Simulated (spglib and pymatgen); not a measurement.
K₂Hf₂O₅ structure problem

Space group Pnna (No. 52); a = 5.7885 Å, b = 10.6676 Å, c = 8.6694 Å, α = β = γ = 90.00°

```csv
atom,site,symmetry,x,y,z
K,8e,1,0.0675,0.6669,0.0756
Hf,8e,1,0.9670,0.0764,0.1595
O,8e,1,0.6278,0.1063,0.0507
O,4c,..2,0.2500,0.0000,0.2530
O,4c,..2,0.2500,0.0000,0.6761
O,4d,2..,0.0062,0.2500,0.2500
```

Problem. Treat the ions as point charges K +1, Hf +4, O -2: what are the Madelung potentials and the lattice sum per formula unit?

Solution. Ewald energy -292.81 eV per K2Hf2O5 (-28252 kJ/mol). Potentials: K (8e) -11.41 V, Hf (8e) -40.52 V, O (8e) 25.08 V, O (4c at 0.250, 0.000, 0.253) 23.55 V, O (4c at 0.250, 0.000, 0.676) 22.03 V, O (4d) 23.58 V (zero of potential: the cell average). This is the point-charge term alone, without repulsion, polarisation or covalency.

Structure: Materials Project mp-1201301, relaxed with DFT. Analysis: spglib and pymatgen, 0.01 Å.
